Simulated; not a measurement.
Spin states of Zn(Et)(SH), started from a rough parent molecule geometry. Each multiplicity (1, 3) was relaxed separately from this start (or a copy with other small noise):

```xyz
10

Zn    -0.2930     1.0461     0.8823
C      0.3907    -0.7421     0.1475
C      0.3805    -0.8518    -1.3627
H     -0.1968    -1.5100     0.6256
H      1.3873    -0.8783     0.5103
H      1.0122    -0.0987    -1.8240
H     -0.6315    -0.7578    -1.7537
H      0.7362    -1.8030    -1.6526
S     -1.0377     3.0765     1.7496
H     -1.7478     2.5190     2.6778
```

Charge 0. Energies are electronic, without zero-point terms. Runs at multiplicity 5 are not shown (unconverged, doubtful or too high), so this orders the listed states alone. The multiplicity alone is fixed; the spatial state is the one that the search reached.

Results with PBE0/def2-TZVP (unrestricted):

```tsv
state	ΔE (kcal/mol)	<S²>	point group	bonding	Hessian
singlet	0.0	0.00	C1	same bonds, linear	minimum
triplet	61.9	2.01	C1	complex of C2H5 + HSZn (closest contact H···H 2.5 Å)	minimum of the loosely bound pieces
```

- singlet: distances Zn1–C2 1.950 Å, Zn1–S9 2.181 Å; angles at Zn1 179°.
- triplet: distances Zn1–S9 2.257 Å.

triplet: Which piece holds the spin is not read from the run.
triplet: Distances between the pieces and their soft modes are only loosely converged.
